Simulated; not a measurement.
Trial structure: [Si(Me)4]+ (intended: bonds 12 C–H, 4 C–Si), positions of C1 and Si2 exchanged.

```xyz
17

C      0.0000     0.0000     0.0000
Si    -0.4085    -1.2131    -1.4162
C      0.0082     1.7859    -0.6743
C     -1.3183    -0.1562     1.3718
C      1.7187    -0.4166     0.7188
H     -1.3823    -1.0036    -1.8487
H     -0.4214    -2.2409    -1.0661
H      0.3238    -1.1499    -2.2155
H      0.2378     2.5035     0.1076
H     -0.9572     2.0561    -1.0918
H      0.7489     1.9098    -1.4586
H     -2.3105     0.0747     0.9958
H     -1.3496    -1.1626     1.7784
H     -1.1155     0.5221     2.1951
H      1.7489    -1.4283     1.1122
H      2.4941    -0.3373    -0.0373
H      1.9830     0.2564     1.5289
```
Charge +1, spin multiplicity 2.

Question: Where does a relaxation with PBE0/def2-TZVP, unrestricted take it?

Answer: After 9 energy evaluations the energy has fallen by 294.6 kcal/mol and it rearranges. Against the start: Newly counted as bonds: C1–C3 (1.91 → 1.50 Å), C1–C4 (1.91 → 1.50 Å), C1–C5 (1.91 → 1.50 Å). The end point (C3v): minimum.

Final geometry:
```xyz
17

C      0.0679     0.2015     0.2352
Si    -0.3973    -1.1795    -1.3772
C      0.0182     1.4961    -0.5120
C     -1.0675    -0.0936     1.1629
C      1.4184    -0.3068     0.6285
H     -1.7303    -0.7097    -1.7956
H     -0.3581    -2.4764    -0.6779
H      0.7060    -0.9187    -2.3194
H      0.2441     2.2878     0.2226
H     -0.9690     1.7260    -0.9157
H      0.7777     1.5763    -1.2913
H     -2.0447     0.1510     0.7438
H     -1.0607    -1.1156     1.5449
H     -0.9328     0.5647     2.0382
H      1.4018    -1.3268     1.0155
H      2.1649    -0.2100    -0.1613
H      1.7617     0.3336     1.4589
```

Another start of this set ends 24.5 kcal/mol lower at this level (C3H9Si + CH3, closest contact Si···C 2.25 Å; C3v). At the end point <S²> = 0.75. Bonds are judged by distance (1.2 times the sum of covalent radii, 1.32 for bridging hydrogen, 1.5 where pieces are held stiffly; atoms across a flat four-ring of two O, N, S or halogen bridges, and doubly bridged s-block atoms, are not joined).
